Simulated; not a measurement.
Run on Cs₅Nb₂S₄Cl₉ (P1, 20 atoms in the cell): relaxation of the atoms.

Level of theory: PBEsol, default PAW files made with PBE (plane waves).

The input file:

Input for the program:
```yaml
crystal:
  lattice:
    - [-3.658660, 5.235045, 8.246135]
    - [3.658660, -5.235045, 8.246135]
    - [3.658660, 5.235045, -8.246135]
  atoms:
    - { symbol: Cs, position_ang: [3.631868, 2.950728, 2.748692] }
    - { symbol: Cs, position_ang: [-0.022087, 2.283113, 5.524210] }
    - { symbol: Cs, position_ang: [-0.006319, 2.292609, 10.947478] }
    - { symbol: Cs, position_ang: [3.669669, 2.931243, -2.703388] }
    - { symbol: Cs, position_ang: [0.006447, 5.234103, -0.022331] }
    - { symbol: Nb, position_ang: [0.001343, -0.008884, 1.462625] }
    - { symbol: Nb, position_ang: [0.019519, -0.025416, 15.067346] }
    - { symbol: S, position_ang: [5.561994, 0.994611, -0.005352] }
    - { symbol: S, position_ang: [-1.870889, 4.227995, 8.223780] }
    - { symbol: S, position_ang: [1.878173, 4.255285, 8.249236] }
    - { symbol: S, position_ang: [1.805823, 0.991743, -0.003884] }
    - { symbol: Cl, position_ang: [5.573090, 0.001078, 3.362526] }
    - { symbol: Cl, position_ang: [-1.936854, 5.258493, 4.937151] }
    - { symbol: Cl, position_ang: [1.754181, 0.037504, 3.352681] }
    - { symbol: Cl, position_ang: [1.922695, 5.202415, 4.918119] }
    - { symbol: Cl, position_ang: [3.635534, 2.690515, 6.078531] }
    - { symbol: Cl, position_ang: [-0.020606, 2.567203, 2.100703] }
    - { symbol: Cl, position_ang: [3.644468, -2.659628, 6.113165] }
    - { symbol: Cl, position_ang: [0.014053, 7.905708, 2.126324] }
    - { symbol: Cl, position_ang: [0.007178, -0.015035, 8.229907] }
kpoints:
  mp_grid: { grid: [4, 4, 4] }
hamiltonian:
  xc: pbesol
  pseudopotentials: { kind: paw }
scf:
  occupations: { method: gaussian, width: 0.0015 Ry }
relax:
  f_tol: 0.03
output:
  forces: true
  eigenvalues: true
  stress: true
```

Log, with long lists cut:

```
   [... SCF lines of the steps left out ...]
relax step   1: F+E_penalty+E_count = -50037.90481015 eV  Δ(F+E_penalty+E_count) = +0.000e0 eV  max|allowed force component| = 9.848e-1 eV/Å  Δτ_max = 0.0000 Å  (7 SCF iters, dr2 threshold 2.25e-5 eV, accepted)
relax step   2: F+E_penalty+E_count = -50038.03533328 eV  Δ(F+E_penalty+E_count) = -1.305e-1 eV  max|allowed force component| = 4.613e-1 eV/Å  Δτ_max = 0.0894 Å  (6 SCF iters, dr2 threshold 6.06e-5 eV, accepted)
relax step   3: F+E_penalty+E_count = -50038.05822593 eV  Δ(F+E_penalty+E_count) = -2.289e-2 eV  max|allowed force component| = 2.251e-1 eV/Å  Δτ_max = 0.0439 Å  (6 SCF iters, dr2 threshold 1.33e-5 eV, accepted)
relax step   4: F+E_penalty+E_count = -50038.06100879 eV  Δ(F+E_penalty+E_count) = -2.783e-3 eV  max|allowed force component| = 4.879e-2 eV/Å  Δτ_max = 0.0729 Å  (7 SCF iters, dr2 threshold 1.11e-5 eV, accepted)
relax step   5: F+E_penalty+E_count = -50038.06414789 eV  Δ(F+E_penalty+E_count) = -3.139e-3 eV  max|allowed force component| = 1.482e-2 eV/Å  Δτ_max = 0.0320 Å  (8 SCF iters, accepted)
Free energy (F): -50038.064148 eV
Internal energy: -50038.064148 eV  (E = F + TS)
E sigma→0 (E₀):  -50038.064148 eV
Fermi energy:    5.308314 eV
--- Forces (eV/Å), atoms counted from 1 ---
  atom   1  Cs     0.00032296     0.00432053     0.00292636
  atom   2  Cs    -0.00056484    -0.00450192    -0.00306130
  atom   3  Cs     0.00012149    -0.00437945     0.00239618
  atom   4  Cs     0.00014943     0.00448256    -0.00311762
  atom   5  Cs     0.00000267     0.00023518     0.00064603
  atom   6  Nb     0.00029458    -0.00060236     0.01482845
  atom   7  Nb    -0.00128311    -0.00020799    -0.01448233
  atom   8  S     -0.00400622    -0.00282840    -0.00023094
  atom   9  S      0.00455002     0.00311380     0.00053291
  atom  10  S     -0.00368962     0.00378877     0.00132598
   [... lines left out ...]
    - { symbol: Cl, position: [0.36835982638733844, 0.12722899188695858, 0.24114441425823624] }
    - { symbol: Cl, position: [0.11390547806282136, 0.872706374493551, 0.2410668052763672] }
    - { symbol: Cl, position: [0.8860783765286497, 0.1273094438739722, 0.7589636249189609] }
    - { symbol: Cl, position: [0.5000016620412606, 0.49998525867625804, -4.887823594102694e-5] }
```

The run converged. 

Summary of the result:
| Property | Result |
|---|---|
| Free energy E − TS (on the zero of these files) | -50038.0641 eV |
| Top of the valence band (on the code's own zero) | 4.46 eV |
| Gap on the k-point mesh | 1.69 eV |
| Pressure | -0.62 GPa |
| Largest force (vector length) | 0.015 eV/Å |
| Relaxation steps | 5 |

The starting cell comes from a database of computed structures (which also holds hypothetical and non-ambient phases and stackings), without a prior relaxation at this level. For this run, on top of that: atoms moved at random. The program's pressure includes its estimate of the finite-basis (Pulay) stress.

Cost on one core of a shared machine: roughly 30 min.
